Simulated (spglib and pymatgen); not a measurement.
Space group Fm-3m (No. 225); a = b = c = 12.4608 Å, α = β = γ = 90.00°

| atom | site | symmetry | x | y | z |
|---|---|---|---|---|---|
| Cs | 8c | -43m | 0.2500 | 0.2500 | 0.2500 |
| In | 4b | m-3m | 0.5000 | 0.5000 | 0.5000 |
| In | 4a | m-3m | 0.0000 | 0.0000 | 0.0000 |
| I | 24e | 4m.m | 0.0000 | 0.0000 | 0.2398 |

**Question.** Expand the sites to the full conventional cell.

**Answer.** 40 atoms, in fractional coordinates:

| atom | x | y | z |
|---|---|---|---|
| Cs | 0.2500 | 0.2500 | 0.2500 |
| Cs | 0.2500 | 0.2500 | 0.7500 |
| Cs | 0.2500 | 0.7500 | 0.2500 |
| Cs | 0.2500 | 0.7500 | 0.7500 |
| Cs | 0.7500 | 0.2500 | 0.2500 |
| Cs | 0.7500 | 0.2500 | 0.7500 |
| Cs | 0.7500 | 0.7500 | 0.2500 |
| Cs | 0.7500 | 0.7500 | 0.7500 |
| In | 0.0000 | 0.0000 | 0.5000 |
| In | 0.0000 | 0.5000 | 0.0000 |
| In | 0.5000 | 0.0000 | 0.0000 |
| In | 0.5000 | 0.5000 | 0.5000 |
| In | 0.0000 | 0.0000 | 0.0000 |
| In | 0.0000 | 0.5000 | 0.5000 |
| In | 0.5000 | 0.0000 | 0.5000 |
| In | 0.5000 | 0.5000 | 0.0000 |
| I | 0.0000 | 0.0000 | 0.2398 |
| I | 0.0000 | 0.0000 | 0.7602 |
| I | 0.0000 | 0.2398 | 0.0000 |
| I | 0.0000 | 0.2602 | 0.5000 |
| I | 0.0000 | 0.5000 | 0.2602 |
| I | 0.0000 | 0.5000 | 0.7398 |
| I | 0.0000 | 0.7398 | 0.5000 |
| I | 0.0000 | 0.7602 | 0.0000 |
| I | 0.2398 | 0.0000 | 0.0000 |
| I | 0.2398 | 0.5000 | 0.5000 |
| I | 0.2602 | 0.0000 | 0.5000 |
| I | 0.2602 | 0.5000 | 0.0000 |
| I | 0.5000 | 0.0000 | 0.2602 |
| I | 0.5000 | 0.0000 | 0.7398 |
| I | 0.5000 | 0.2398 | 0.5000 |
| I | 0.5000 | 0.2602 | 0.0000 |
| I | 0.5000 | 0.5000 | 0.2398 |
| I | 0.5000 | 0.5000 | 0.7602 |
| I | 0.5000 | 0.7398 | 0.0000 |
| I | 0.5000 | 0.7602 | 0.5000 |
| I | 0.7398 | 0.0000 | 0.5000 |
| I | 0.7398 | 0.5000 | 0.0000 |
| I | 0.7602 | 0.0000 | 0.0000 |
| I | 0.7602 | 0.5000 | 0.5000 |

Coordinates from mp-1112643 of the Materials Project (computed, not measured). Analysis: spglib and pymatgen, 0.01 Å.
